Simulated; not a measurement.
Worked example: self-consistent single point of CsI (Fm-3m, 2 atoms in the cell) in the unnamed code.

Level of theory: r2SCAN, harder PAW files (source: dft) made with PBE (plane waves; the unnamed code).

```xyz
2
Lattice="0.0000 3.7596 3.7596 3.7596 0.0000 3.7596 3.7596 3.7596 0.0000" Properties=species:S:1:pos:R:3 pbc="T T T"
I      0.0000     0.0000     0.0000
Cs     3.7596     3.7596     3.7596
```

Reference input (self-consistent single point, DFT, r2SCAN, plane waves, harder PAW files (source: dft) made with PBE): basis.ecutwfc = 520 eV; kpoints.mp_grid.grid = 4 4 4; hamiltonian.xc = r2scan; hamiltonian.pseudopotentials = {kind: paw, source: dft}; scf.occupations.method = cold; scf.occupations.width = 0.2 eV. This run's input differs from it in these lines:

Input for the unnamed code:
```diff
@@ -10,3 +10,3 @@
 basis:
-  ecutwfc: 520.0
+  ecutwfc: 470.0
 kpoints:
```

Output (repeated stretches shortened):

```
SCF iter   1: F=—  HF=-13245.454259 eV  |F-HF|=—  |Δ(HF+E_count)|=         —  Δρ=2.97e-2  dr2=2.24e0  dr2_τ=5.29e-3  ethr=3.10e-3  ⟨swp⟩=10.9  Hψ=1150  notcnv=0
all-band conjugate gradients solve this SCF's bands
preconditioner: auto → none
SCF iter   2: F=—  HF=-13244.508778 eV  |F-HF|=—  |Δ(HF+E_count)|=   9.45e-1  S|Δr|=    0.00e0  Δρ=6.84e-3  dr2=6.59e-2  dr2_τ=2.74e-3  ethr=3.10e-3  ⟨swp⟩=5.0  Hψ=470  notcnv=0
   [... lines left out ...]
SCF iter   5: F=—  HF=-13244.499898 eV  |F-HF|=—  |Δ(HF+E_count)|=   1.56e-4  S|Δr|=    0.00e0  Δρ=6.57e-5  dr2=4.21e-6  dr2_τ=1.57e-7  ethr=2.33e-6  ⟨swp⟩=3.4  Hψ=305  notcnv=0
SCF iter   6: F=—  HF=-13244.499931 eV  |F-HF|=—  |Δ(HF+E_count)|=   3.34e-5  S|Δr|=    0.00e0  Δρ=1.58e-5  dr2=1.27e-7  dr2_τ=3.86e-8  ethr=1.62e-8  ⟨swp⟩=3.9  Hψ=331  notcnv=0
SCF iter   7: F=-13244.499931 eV  HF=-13244.499931 eV  |F-HF|=2.03e-9  |Δ(HF+E_count)|=   9.60e-8  S|Δr|=    0.00e0  Δρ=2.73e-6  dr2=7.20e-9  dr2_τ=8.11e-10  ethr=3.85e-10  ⟨swp⟩=13.4  Hψ=1155  notcnv=0
SCF 1 converged in 7 iterations: F = -13244.499931 eV  dr2 = 7.20e-9
Stability not checked (fill_not_monotonic)
Free energy (F): -13244.499931 eV
Internal energy: -13244.499931 eV  (E = F + TS)
E sigma→0 (E₀):  -13244.499931 eV
Fermi energy:    4.803208 eV
--- Forces (eV/Å), atoms counted from 1 ---
  atom   1  I     -0.00000000     0.00000000    -0.00000000
  atom   2  Cs     0.00000000    -0.00000000     0.00000000
--- Stress (GPa, compression-positive) ---
        1.335914      -0.000000       0.000000
        0.000000       1.335914      -0.000000
        0.000000       0.000000       1.335914
  P = ⅓ Tr σ = 1.3359 GPa (13.359 kbar)
  The stress holds the Pulay correction. Without it, at fixed plane waves, as pw.x and ABINIT print it: P = 1.2551 GPa
```

The run converged in 7 iterations. Against the reference run the free energy goes up by 1.7 meV/atom, the pressure stays at 1.34 GPa and the gap on the mesh stays at 4.706 eV.

The starting cell was generated: these elements placed on a structure prototype, without a prior relaxation; it need not be a known phase or ordering of this composition. Spin-orbit coupling is off. The unnamed code's pressure includes its estimate of the finite-basis (Pulay) stress. The cutoff lies below the one recommended for these files.
